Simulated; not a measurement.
Job for the program: R-PBE0/def2-TZVPP on C2H2 (SMILES [C]=C).

Input for the program:
```yaml
crystal:
  periodic: [false, false, false]
  atoms:
    - {symbol: C, position_ang: [-0.43343282, 0.06814013, 0.18061539]}
    - {symbol: C, position_ang: [0.74575373, -0.11724021, -0.31076234]}
    - {symbol: H, position_ang: [-0.59376615, 0.80163211, 0.96717138]}
    - {symbol: H, position_ang: [-1.28015931, -0.50703162, -0.18628964]}
basis:
  gaussian:
    orbitals: def2-TZVPP
hamiltonian:
  xc: {name: PBE0}
accuracy: high
relax: {f_tol: 0.0005, max_steps: 60}
scf: {lower_state_search: off}
output: {forces: true}
```

It printed:

```
WARN dft: RAYON_NUM_THREADS=1 ignored (pool sized by the plan → 1); use --threads N
Functional definition: PBE0
these checks for a lower state are left out or cut short: stability, starts, cluster_reference, orbital_swaps, neighbouring_geometries, increment
integrals: 0.10 GiB planned
1594 factors; integrals over basis functions are off by at most 1.8e-9 eV
mean field: 0.28 GiB planned
mean field evaluation 1: about -2096.6857 eV, gradient 4.1e1 eV
mean field evaluation 2: about -2096.3256 eV, gradient 4.0e1 eV
mean field evaluation 4: about -2100.3384 eV, gradient 2.0e0 eV
mean field evaluation 8: about -2100.3501 eV, gradient 1.8e-2 eV
mean field evaluation 16: about -2100.3501 eV, gradient 7.9e-8 eV
mean field -2100.35012707 eV, -77.1864435015 hartree, gradient 6.9e-8 eV, S^2 0.000000; 0 other end points of the search recorded, 0 dependent functions left out
the calculation of the forces begins
reference -2100.35012900 eV, -77.1864435722 hartree; 7, 7 occupied and 83, 83 virtual orbitals, 1594 factors
relax step   1: F+E_penalty+E_count = -2100.35012707 eV  Δ(F+E_penalty+E_count) = +0.000e0 eV  max|allowed force component| = 2.307e-2 eV/Å  Δτ_max = 0.0000 Å  (15 SCF iters, accepted)
these checks for a lower state are left out or cut short: stability, starts, cluster_reference, orbital_swaps, neighbouring_geometries, increment
integrals: 0.10 GiB planned
1594 factors; integrals over basis functions are off by at most 1.8e-9 eV
mean field: 0.28 GiB planned
mean field -2100.35016729 eV, -77.1864449794 hartree, gradient 2.8e-8 eV, S^2 0.000000; 0 other end points of the search recorded, 0 dependent functions left out
the calculation of the forces begins
reference -2100.35016921 eV, -77.1864450501 hartree; 7, 7 occupied and 83, 83 virtual orbitals, 1594 factors
relax step   2: F+E_penalty+E_count = -2100.35016729 eV  Δ(F+E_penalty+E_count) = -4.022e-5 eV  max|allowed force component| = 1.230e-2 eV/Å  Δτ_max = 0.0009 Å  (15 SCF iters, accepted)
these checks for a lower state are left out or cut short: stability, starts, cluster_reference, orbital_swaps, neighbouring_geometries, increment
integrals: 0.10 GiB planned
1594 factors; integrals over basis functions are off by at most 1.8e-9 eV
mean field: 0.28 GiB planned
mean field evaluation 32: about -2100.3502 eV, gradient 2.3e-8 eV
mean field -2100.35019272 eV, -77.1864459139 hartree, gradient 2.3e-8 eV, S^2 0.000000; 0 other end points of the search recorded, 0 dependent functions left out
the calculation of the forces begins
reference -2100.35019464 eV, -77.1864459846 hartree; 7, 7 occupied and 83, 83 virtual orbitals, 1594 factors
relax step   3: F+E_penalty+E_count = -2100.35019272 eV  Δ(F+E_penalty+E_count) = -2.543e-5 eV  max|allowed force component| = 2.003e-3 eV/Å  Δτ_max = 0.0015 Å  (15 SCF iters, accepted)
these checks for a lower state are left out or cut short: stability, starts, cluster_reference, orbital_swaps, neighbouring_geometries, increment
integrals: 0.10 GiB planned
1594 factors; integrals over basis functions are off by at most 1.8e-9 eV
mean field: 0.28 GiB planned
mean field -2100.35019275 eV, -77.1864459151 hartree, gradient 1.6e-8 eV, S^2 0.000000; 0 other end points of the search recorded, 0 dependent functions left out
the calculation of the forces begins
reference -2100.35019468 eV, -77.1864459859 hartree; 7, 7 occupied and 83, 83 virtual orbitals, 1594 factors
relax step   4: F+E_penalty+E_count = -2100.35019275 eV  Δ(F+E_penalty+E_count) = -3.411e-8 eV  max|allowed force component| = 2.785e-4 eV/Å  Δτ_max = 0.0000 Å  (13 SCF iters, accepted)
Total energy: -2100.35019468 eV, -77.1864459859 hartree
Atom 0 at    -0.434628     0.068328     0.181113 Å, force    -0.000197     0.000031     0.000082 eV/Å
Atom 1 at     0.744260    -0.117005    -0.310140 Å, force     0.000279    -0.000044    -0.000116 eV/Å
Atom 2 at    -0.591729     0.802742     0.967776 Å, force    -0.000014     0.000058     0.000063 eV/Å
Atom 3 at    -1.279508    -0.508564    -0.188014 Å, force    -0.000068    -0.000045    -0.000029 eV/Å
Dipole moment:    -0.476447     0.074902     0.198540 e Å
Checks for a lower state left out: stability, starts, cluster_reference, orbital_swaps, neighbouring_geometries, increment
```

The run converged.

Cost: roughly 14 core-seconds.
